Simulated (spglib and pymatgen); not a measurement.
Space group Cmc2₁ (No. 36); a = 19.5200 Å, b = 5.3769 Å, c = 5.5560 Å, α = β = γ = 90.00°

```csv
atom,site,symmetry,x,y,z
Ca,8b,1,0.1884,0.2562,0.1939
Ca,4a,m..,0.0000,0.2661,0.3088
Ru,8b,1,0.4013,0.2526,0.2494
O,8b,1,0.1166,0.0496,0.4549
O,8b,1,0.0807,0.4480,0.0487
O,4a,m..,0.0000,0.1630,0.7294
O,8b,1,0.3014,0.1807,0.2700
```

Which lines does a powder of this crystal give with Cu Kα radiation (λ = 1.54184 Å)?

Simulated powder pattern, Cu Kα, λ = 1.54184 Å (kinematic, ideal powder, no thermal factors, no anomalous dispersion; the 30 strongest lines at most, above 1 %, up to 2θ = 90°):

```
2θ (°)  d (Å)  I/Imax (%)       hkl
------  -----  ----------  --------
9.06    9.760          24     (200)
18.18   4.880          29     (400)
23.47   3.790          45     (111)
26.84   3.322         6.6     (311)
27.41   3.253         4.1     (600)
32.22   2.778          31     (002)
32.61   2.746         100     (511)
33.33   2.688          30     (020)
39.87   2.261         7.5     (711)
46.52   1.952          18  (10 0 0)
47.04   1.932          32     (022)
48.01   1.895         3.3     (222)
48.11   1.891          12     (911)
50.83   1.796         8.6     (422)
52.47   1.744         9.3     (113)
53.96   1.699         4.2     (131)
54.25   1.691         5.0     (313)
55.30   1.661         3.7     (622)
57.70   1.598          15     (513)
57.72   1.597          11  (10 0 2)
58.43   1.580          12  (10 2 0)
59.10   1.563          23     (531)
68.31   1.373          15  (10 2 2)
68.92   1.362         4.8     (913)
69.99   1.344         3.6     (040)
70.20   1.341         3.2     (931)
77.38   1.233         6.2  (15 1 1)
78.14   1.223         5.4     (533)
79.15   1.210         3.6     (042)
88.27   1.107         3.3  (10 4 0)
```

Coordinates from mp-3258 of the Materials Project (computed, not measured). Analysis: spglib and pymatgen, 0.01 Å.
